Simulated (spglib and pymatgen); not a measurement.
A powder of Tb₂Al₆Si₄Pt is trigonal.

Simulated powder pattern, Cu Kα, λ = 1.54184 Å (kinematic, ideal powder, no thermal factors, no anomalous dispersion; the 18 strongest lines at most, above 1 %, up to 2θ = 90°):

```csv
2θ (°),I/Imax (%)
5.21,38
15.66,54
20.93,13
25.03,39
26.30,33
27.69,100
35.11,28
37.07,13
37.76,55
43.64,58
46.64,22
48.28,25
52.47,17
58.56,20
59.05,15
70.55,14
76.23,14
83.51,11
```

Task: Assign Miller indices and find the cell.

Result: Centring R, a = 4.1485 Å, b = 4.1485 Å, c = 50.9308 Å, α = 90.00°, β = 90.00°, γ = 120.00°. Lines: 5.21° (0003), 15.66° (0009), 20.93° (0 0 0 12), 25.03° (0 1 -1 2), 26.30° (0 1 -1 5), 27.69° (1 0 -1 7), 35.11° (0 1 -1 14), 37.07° (0 0 0 21), 37.76° (1 0 -1 16), 43.64° (1 1 -2 0), 46.64° (1 1 -2 9), 48.28° (0 1 -1 23), 52.47° (0 2 -2 7), 58.56° (1 1 -2 21), 59.05° (0 2 -2 16), 70.55° (2 1 -3 7), 76.23° (2 1 -3 16), 83.51° (1 2 -3 23). The structure behind the pattern has space group R-3m, hexagonal axes (No. 166); the lines alone need not fix it.

Structure: Materials Project mp-11628, relaxed with DFT. Worked out with spglib and pymatgen to 0.01 Å.
